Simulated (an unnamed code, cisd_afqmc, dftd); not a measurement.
Reaction: C5H7N (cyclobutanecarbonitrile, SMILES N#CC1CCC1) → C5H7N (SMILES Cc1ccc[nH]1)
Each species at its own B3LYP-D3(BJ)/def2-TZVP minimum (unnamed code).

Property: isomerisation energy (enthalpy at 298 K, B3LYP-D3(BJ) rigid-rotor harmonic-oscillator terms), in kJ/mol. Radicals and triplets start from unrestricted determinants; spin-orbit coupling is neglected. Cores are frozen in correlated methods. Rows without X2C or -DK are non-relativistic. AFQMC/CISD: phaseless, guided by CISD from CCSD amplitudes; bars are statistical, one sigma. Outlying blocks are dropped, and bars are widened where a walk drifts. Over all cases where full CI ran beside it in this data, AFQMC minus full CI had a median of +0.1 mEh and passed +0.4 mEh in a tenth of the cases. CBS(X,Y): correlation extrapolated as X^-3, Hartree-Fock from the larger set. A bracket is a step between two methods taken in the basis named. Functionals run without relativity, which enters their misses. 'core' is core correlation in cc-pwCVTZ, 'X2C' scalar relativity in cc-pVTZ-DK, both at CCSD(T).

From measured enthalpies of formation at 298 K: -17.5 kcal/mol (CRC Handbook, as tabulated in the package chemicals). The calculations leave out spin-orbit terms.

```json
[
 {"level": "PBE-D4/def2-TZVPD", "program": "unnamed code + dftd4", "isomerisation energy (kJ/mol)": "-111.5", "error against that value": "-38.1"},
 {"level": "B3LYP/def2-TZVPD", "program": "unnamed code", "isomerisation energy (kJ/mol)": "-97.7", "error against that value": "-24.3"},
 {"level": "wB97X-V/def2-TZVPD", "program": "unnamed code", "isomerisation energy (kJ/mol)": "-84.5", "error against that value": "-11.1"},
 {"level": "CCSD(T)/cc-pVDZ", "program": "unnamed code", "isomerisation energy (kJ/mol)": "-58.9", "error against that value": "14.5"},
 {"level": "AFQMC/CISD/cc-pVTZ", "program": "cisd_afqmc", "isomerisation energy (kJ/mol)": "-69.8 ± 2.9", "error against that value": "3.6"},
 {"level": "CCSD(T)/CBS(cc-pVTZ,cc-pVQZ) + [AFQMC/CISD - CCSD(T)]/cc-pVTZ", "program": "unnamed code + cisd_afqmc", "isomerisation energy (kJ/mol)": "-79.4 ± 2.9", "error against that value": "-6.0"},
 {"level": "CCSD(T)/CBS(cc-pVTZ,cc-pVQZ) + [AFQMC/CISD - CCSD(T)]/cc-pVTZ + core + X2C", "program": "unnamed code + cisd_afqmc", "isomerisation energy (kJ/mol)": "-80.7 ± 2.9", "error against that value": "-7.3"}
]
```
